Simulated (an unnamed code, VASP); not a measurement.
# Cross-check of Li15Sn8OF47 (V_Li-O_F) between VASP and the unnamed code, part 2 of 2

Aim: how closely do two programs agree when they are given the same cell, functional and k mesh? Of the first pair: The structure shown is the start of the unnamed-code relaxation below; VASP solves that cell, so the two are compared at the walk's first step.

VASP 6.6.1 and the unnamed code.

So far. Step 3 (VASP: single point, HSE06, start cell, pair 1): The run ends at a pressure of 1.10 GPa, with forces up to 0.22 eV/Å.

### 6. VASP: single point, HSE06, relaxed atoms in a fixed cell, pair 2

Level of this step: HSE06, spin-polarised from a ferromagnetic start; plane waves and PAW (Li_sv, Sn_d, F, O) (VASP).

The same cell, functional and mesh now go to VASP, with its own data sets.

The run reads the wave functions of an earlier VASP run, which isn't shown here.

INCAR reads:

```
SYSTEM = Li15Sn8OF47
PREC = Accurate
ENCUT = 650
EDIFF = 1E-06
NELM = 100
ISMEAR = 0
SIGMA = 0.01
LREAL = Auto
ALGO = Normal
LHFCALC = .TRUE.
AEXX = 0.25
GGA = PE
HFSCREEN = 0.208
LASPH = .TRUE.
NELECT = 493
NBANDS = 296
ISPIN = 2
MAGMOM = -0 0 -0 -0 0 -0 -0 0 -0 -0 -0 -0 0 -0 -0 -0 -0 -0 0 0 -0 -0 -0 0 0.01 0 0 -0 0 0 0 0 -0 0 0 -0 0 0 -0 0 0 0 0 -0 -0 0 0 0 -0 -0 0 0 0.01 -0 0 0 0 0 0 -0 0 -0 -0 0 0 0 0 0.01 0 -0 0.82
PRECFOCK = Fast
LORBIT = 11
LWAVE = .FALSE.
LCHARG = .FALSE.
ISIF = 2
NUPDOWN = 1
```

POSCAR reads:

```
Li15Sn8OF47
1.0
    9.9260037800      0.0000000600      0.0000000000
   -4.9630019400      8.5961714000      0.0000000000
    0.0000000000      0.0000000000      9.1294056000
Li Sn F O
15 8 47 1
Direct
    0.3329363802      0.1665024206      0.2493772474
    0.1665311800      0.3331255127      0.2507281098
    0.3480378641      0.1714193431      0.7573395978
    0.1669160634      0.3331496736      0.7477122029
    0.3329547353      0.6663296010      0.2509926173
    0.1666389763      0.8332053427      0.2504766285
    0.3332895035      0.6665536866      0.7489819826
    0.1652381923      0.8325426191      0.7499736405
    0.8325643887      0.1668301437      0.2505190997
    0.6668077444      0.3351404923      0.2503694395
    0.8229717687      0.1771888071      0.7510015004
    0.8331755352      0.6667475083      0.2492049983
    0.6660500004      0.8327487652      0.2503667715
    0.8234067703      0.6466563772      0.7500753644
    0.6676777092      0.8338411986      0.7497146257
    0.9990706674      0.9998187158      0.9984980861
    0.9995169177      0.9997010281      0.5015098175
    0.0005040252      0.4990209865      0.0002340420
    0.0001670101      0.5013970545      0.4996378114
    0.4984760270      0.9986780962      0.0013526134
    0.5008116002      0.9996771531      0.5006193839
    0.4996494196      0.5010616535      0.9998804721
    0.5000249447      0.4994610939      0.4998151774
    0.1609920260      0.1607239548      0.1259918263
    0.3361240693      0.3382412683      0.3700944698
    0.3359457858      0.9959837993      0.1309183053
    0.1610932841      0.0002831340      0.3737878364
    0.0032663455      0.3395797369      0.1300122345
    0.9990510370      0.1609763257      0.3739539945
    0.1612671520      0.1621077257      0.6258133110
    0.3360559768      0.3390080543      0.8749498279
    0.3372962621      0.9972679536      0.6262706693
    0.1610747043      0.9987988785      0.8741833088
    0.0013340862      0.3398856987      0.6254052278
    0.0004257343      0.1620147376      0.8735355141
    0.1624583487      0.6615867074      0.1263044802
    0.3384308818      0.8375227539      0.3743942527
    0.3377991340      0.5007597379      0.1267377707
    0.1623300001      0.5008463733      0.3737122360
    0.9992655341      0.8385674172      0.1260375307
    0.0037547215      0.6639806418      0.3698179012
    0.1642154387      0.6635382455      0.6252621253
    0.3361730588      0.8349954895      0.8755374864
    0.3366292508      0.5036732333      0.6244174243
    0.1644605990      0.5013236238      0.8745426289
    0.0009125485      0.8384810483      0.6261403688
    0.0006800024      0.6614725137      0.8745177176
    0.6602989428      0.1595911517      0.1296775746
    0.8395429373      0.3392847202      0.3714870752
    0.8382885915      0.0004850246      0.1262708132
    0.6595443252      0.9962369956      0.3702101904
    0.4985191511      0.3387995545      0.1272868354
    0.4978158451      0.1606680930      0.3736289985
    0.6667272812      0.1543386803      0.6196180447
    0.8437933515      0.3346004403      0.8810460827
    0.8375249568      0.9987451538      0.6264020446
    0.6602463454      0.9980043748      0.8756259879
    0.4900437978      0.1550164749      0.8825817887
    0.6607625777      0.6645749486      0.1267564680
    0.8387262814      0.8387620814      0.3732800043
    0.8394172756      0.5013043607      0.1270026311
    0.6627190989      0.5050237656      0.3666339476
    0.4984949321      0.8363011551      0.1270993415
    0.4991105678      0.6611586425      0.3737117097
    0.6618899629      0.6636314763      0.6259064581
    0.8372955902      0.8377402370      0.8739620486
    0.8442820531      0.5102340026      0.6191496710
    0.6595039197      0.5056170337      0.8749737654
    0.4985315976      0.8352127200      0.6257743392
    0.4976969459      0.6633315297      0.8747116317
    0.4949695499      0.3282832879      0.6179052829
```

KPOINTS reads:

```
Automatic mesh
0
Gamma
1 1 1
0 0 0
```

PAW data sets: Li_sv, Sn_d, F and O (PBE family, release 64).

Launch:

```
$ export OMP_NUM_THREADS=3
$ mpirun -np 1 vasp_gam
```

The program printed:

```text
[... set-up lines as in an earlier step ...]
 entering main loop
       N       E                     dE             d eps       ncg     rms          rms(c)
DAV:   1    -0.421783759325E+03   -0.42178E+03   -0.86909E+00  1472   0.115E+01    0.329E+00
DAV:   2    -0.421868687106E+03   -0.84928E-01   -0.11353E+00  1696   0.374E+00    0.281E+00
DAV:   3    -0.421833048906E+03    0.35638E-01   -0.15923E-01  1792   0.142E+00    0.188E+00
DAV:   4    -0.421831318285E+03    0.17306E-02   -0.31161E-02  1576   0.409E-01    0.109E+00
[...]
DAV:  27    -0.421827904414E+03   -0.11765E-05   -0.10629E-05   784   0.222E-03    0.980E-03
DAV:  28    -0.421827905434E+03   -0.10205E-05   -0.92218E-06   760   0.207E-03    0.912E-03
DAV:  29    -0.421827906319E+03   -0.88437E-06   -0.79932E-06   704   0.195E-03
   1 F= -.42182791E+03 E0= -.42182791E+03  d E =-.124171E-40  mag=     1.0000
```

OUTCAR, selected parts (step 6):

```text
  FREE ENERGIE OF THE ION-ELECTRON SYSTEM (eV)
  ---------------------------------------------------
  free  energy   TOTEN  =      -421.8279063186 eV

  energy  without entropy=     -421.8279063186  energy(sigma->0) =     -421.82790632

 magnetization (x)
# of ion       s       p       d       tot
------------------------------------------
    1       -0.000  -0.000   0.000  -0.000
    2        0.000   0.000   0.000   0.000
    3       -0.000  -0.001   0.000  -0.001
    4       -0.000  -0.000   0.000  -0.000
    5        0.000   0.000   0.000   0.000
    6       -0.000  -0.000   0.000  -0.000
    7       -0.000  -0.000   0.000  -0.000
    8       -0.000   0.000   0.000   0.000
    9       -0.000   0.000   0.000  -0.000
   10       -0.000  -0.000   0.000  -0.000
   11       -0.000  -0.000   0.000  -0.000
   12       -0.000  -0.000   0.000  -0.000
   13        0.000   0.000   0.000   0.000
[...]
--------------------------------------------------
tot          0.002   0.771   0.003   0.776

[... 1 part as in an earlier step ...]
```

The run ends at a pressure of 2.54 GPa, with forces up to 0.17 eV/Å.

### 7. Differences

What differs besides the data sets and the points named for the pairs above, as far as they apply: site moments are counted in spheres of each program's own size. Total energies have different zeros and are not compared.

The two programs side by side:

```csv
quantity,unnamed code,VASP,difference
"total moment, fixed by the input (μB)",1.00,1.00,0.00
moment on O71 (μB),0.81,0.77,+0.05
```

Forces on 7 of the 71 atoms, those with the largest forces and the largest differences (eV/Å; atoms numbered as in POSCAR):

```csv
atom,"unnamed code x, y, z","VASP x, y, z"
F30,"0.002, 0.006, 0.002","0.057, 0.097, 0.080"
F35,"0.000, 0.004, 0.000","-0.055, 0.099, -0.079"
F54,"0.002, 0.004, 0.001","0.075, 0.106, 0.090"
F55,"-0.004, -0.005, -0.003","-0.056, -0.119, -0.090"
F58,"-0.006, 0.014, -0.009","-0.084, 0.118, -0.094"
F67,"-0.008, -0.002, 0.002","-0.132, 0.014, 0.092"
F68,"0.009, 0.002, 0.003","0.127, 0.011, -0.084"
```

The forces differ by 60 meV/Å r.m.s., where the r.m.s. force is 0.004 eV/Å in the unnamed code and 0.061 eV/Å in VASP: the atoms lie near their places of rest in the unnamed code, so a percentage would say little (all taken over all components). The cell carries a charge of -1 e against a uniform background, so its pressure also hangs on how the neutralising background is counted, and in a defect's cell a gap may be the spacing between its levels.

### 8. Outcome

- r.m.s. force difference (single point, HSE06, start cell, pair 1): 57 meV/Å
- r.m.s. force difference (single point, HSE06, relaxed atoms in a fixed cell, pair 2): 60 meV/Å

The r.m.s. force difference is 60 meV/Å (single point, HSE06, relaxed atoms in a fixed cell, pair 2), beyond the 12 meV/Å picked in this series as the mark of a large difference. What causes the difference of the single point, HSE06, start cell, pair 1 pair stays open here. What causes the difference of the single point, HSE06, relaxed atoms in a fixed cell, pair 2 pair stays open here. Such differences can come from data sets, numerical settings and the points named under the comparisons, not from the functional's error against experiment.

[Lines on the potential files, build, host, timing and source positions are cut from VASP's logs without a mark.]

[Logs are printed without paths, hosts, clocks, repeated set-up lines and the standing remarks that a program may print on its own settings, such as how far it seeks lower states.]

[Hosts, paths, dates, database ids (printed as entryN), source tags and the programs' standing remarks are cut or masked in the printed files.]

[VASP runs that did not converge can be left out without a line of their own.]
